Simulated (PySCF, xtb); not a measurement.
FH₅O₂Si₂, SMILES O[Si@@H](F)O[SiH3].

xtb with GFN2-xTB at its own geometry gives an orbital gap of 6.35 eV and a dipole moment of 1.56 D.

Coordinates come from a B3LYP-D3(BJ)/def2-SVP optimisation. The structure was generated by enumeration; whether it is a known compound was not checked. Other conformers were not sampled.

Task: What does PBE0/def2-TZVP run with PySCF give? (The exact figures need the calculation; the answer reports its results.)

Result: gap 9.11 eV (levels -9.15 and -0.04 eV), dipole 1.46 D.
